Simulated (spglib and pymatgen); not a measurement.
Space group Cc (No. 9); a = 9.6849 Å, b = 5.6829 Å, c = 9.9845 Å, α = γ = 90.00°, β = 110.48°

```json
[
 {"atom": "Mn", "site": "4a", "symmetry": "1", "x": "0.0043", "y": "0.2230", "z": "0.2431"},
 {"atom": "Mn", "site": "4a", "symmetry": "1", "x": "0.2554", "y": "0.2478", "z": "0.9933"},
 {"atom": "Bi", "site": "4a", "symmetry": "1", "x": "0.1380", "y": "0.2108", "z": "0.6216"},
 {"atom": "Bi", "site": "4a", "symmetry": "1", "x": "0.3672", "y": "0.2873", "z": "0.3676"},
 {"atom": "O", "site": "4a", "symmetry": "1", "x": "0.0992", "y": "0.1800", "z": "0.0732"},
 {"atom": "O", "site": "4a", "symmetry": "1", "x": "0.4115", "y": "0.6813", "z": "0.4132"},
 {"atom": "O", "site": "4a", "symmetry": "1", "x": "0.1518", "y": "0.4502", "z": "0.3586"},
 {"atom": "O", "site": "4a", "symmetry": "1", "x": "0.3549", "y": "0.0611", "z": "0.6220"},
 {"atom": "O", "site": "4a", "symmetry": "1", "x": "0.3621", "y": "0.4546", "z": "0.1576"},
 {"atom": "O", "site": "4a", "symmetry": "1", "x": "0.1562", "y": "0.0323", "z": "0.8307"}
]
```

### Question
Expand the sites to the full conventional cell.

### Answer
40 atoms, in fractional coordinates:

```json
[
 {"atom": "Mn", "x": "0.0043", "y": "0.2230", "z": "0.2431"},
 {"atom": "Mn", "x": "0.0043", "y": "0.7770", "z": "0.7431"},
 {"atom": "Mn", "x": "0.5043", "y": "0.2770", "z": "0.7431"},
 {"atom": "Mn", "x": "0.5043", "y": "0.7230", "z": "0.2431"},
 {"atom": "Mn", "x": "0.2554", "y": "0.2478", "z": "0.9933"},
 {"atom": "Mn", "x": "0.2554", "y": "0.7522", "z": "0.4933"},
 {"atom": "Mn", "x": "0.7554", "y": "0.2522", "z": "0.4933"},
 {"atom": "Mn", "x": "0.7554", "y": "0.7478", "z": "0.9933"},
 {"atom": "Bi", "x": "0.1380", "y": "0.2108", "z": "0.6216"},
 {"atom": "Bi", "x": "0.1380", "y": "0.7892", "z": "0.1216"},
 {"atom": "Bi", "x": "0.6380", "y": "0.2892", "z": "0.1216"},
 {"atom": "Bi", "x": "0.6380", "y": "0.7108", "z": "0.6216"},
 {"atom": "Bi", "x": "0.3672", "y": "0.2873", "z": "0.3676"},
 {"atom": "Bi", "x": "0.3672", "y": "0.7127", "z": "0.8676"},
 {"atom": "Bi", "x": "0.8672", "y": "0.2127", "z": "0.8676"},
 {"atom": "Bi", "x": "0.8672", "y": "0.7873", "z": "0.3676"},
 {"atom": "O", "x": "0.0992", "y": "0.1800", "z": "0.0732"},
 {"atom": "O", "x": "0.0992", "y": "0.8200", "z": "0.5732"},
 {"atom": "O", "x": "0.5992", "y": "0.3200", "z": "0.5732"},
 {"atom": "O", "x": "0.5992", "y": "0.6800", "z": "0.0732"},
 {"atom": "O", "x": "0.4115", "y": "0.3187", "z": "0.9132"},
 {"atom": "O", "x": "0.4115", "y": "0.6813", "z": "0.4132"},
 {"atom": "O", "x": "0.9115", "y": "0.1813", "z": "0.4132"},
 {"atom": "O", "x": "0.9115", "y": "0.8187", "z": "0.9132"},
 {"atom": "O", "x": "0.1518", "y": "0.4502", "z": "0.3586"},
 {"atom": "O", "x": "0.1518", "y": "0.5498", "z": "0.8586"},
 {"atom": "O", "x": "0.6518", "y": "0.0498", "z": "0.8586"},
 {"atom": "O", "x": "0.6518", "y": "0.9502", "z": "0.3586"},
 {"atom": "O", "x": "0.3549", "y": "0.0611", "z": "0.6220"},
 {"atom": "O", "x": "0.3549", "y": "0.9389", "z": "0.1220"},
 {"atom": "O", "x": "0.8549", "y": "0.4389", "z": "0.1220"},
 {"atom": "O", "x": "0.8549", "y": "0.5611", "z": "0.6220"},
 {"atom": "O", "x": "0.3621", "y": "0.4546", "z": "0.1576"},
 {"atom": "O", "x": "0.3621", "y": "0.5454", "z": "0.6576"},
 {"atom": "O", "x": "0.8621", "y": "0.0454", "z": "0.6576"},
 {"atom": "O", "x": "0.8621", "y": "0.9546", "z": "0.1576"},
 {"atom": "O", "x": "0.1562", "y": "0.0323", "z": "0.8307"},
 {"atom": "O", "x": "0.1562", "y": "0.9677", "z": "0.3307"},
 {"atom": "O", "x": "0.6562", "y": "0.4677", "z": "0.3307"},
 {"atom": "O", "x": "0.6562", "y": "0.5323", "z": "0.8307"}
]
```

Coordinates from mp-1106239 of the Materials Project (computed, not measured). By spglib and pymatgen, symprec 0.01 Å.
